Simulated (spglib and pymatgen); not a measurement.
## SrNbO3: a form to analyse

Space group Pnma (No. 62); a = 5.730 Å, b = 8.135 Å, c = 5.727 Å, α = β = γ = 90.00°

| atom | site | symmetry | x | y | z |
|---|---|---|---|---|---|
| Sr | 4c | .m. | 0.0174 | 0.2500 | 0.9996 |
| Nb | 4b | -1 | 0.0000 | 0.0000 | 0.5000 |
| O | 8d | 1 | 0.2191 | 0.5190 | 0.2189 |
| O | 4c | .m. | 0.4944 | 0.2500 | 0.0376 |

### Question
List the spots of the zero-order Laue zone for the beam along [1 -1 0].

### Answer
one of each Friedel pair, out to 0.85 1/Å (kinematic intensities, thin crystal, no double diffraction; above 0.5 % of the strongest):

```tsv
hkl	g (1/Å)	d (Å)	I (%)
111	0.276	3.626	0.5
1 1 -1	0.276	3.626	0.5
002	0.349	2.863	100
220	0.427	2.342	11
221	0.461	2.168	1.0
2 2 -1	0.461	2.168	1.0
222	0.552	1.813	1.8
2 2 -2	0.552	1.813	1.8
331	0.664	1.507	0.9
3 3 -1	0.664	1.507	0.9
004	0.698	1.432	59
224	0.819	1.222	1.2
2 2 -4	0.819	1.222	1.2
333	0.827	1.209	1.1
3 3 -3	0.827	1.209	1.1
440	0.854	1.171	35
```

Structure: Materials Project mp-10339, relaxed with DFT. (spglib and pymatgen; tolerance 0.01 Å.)
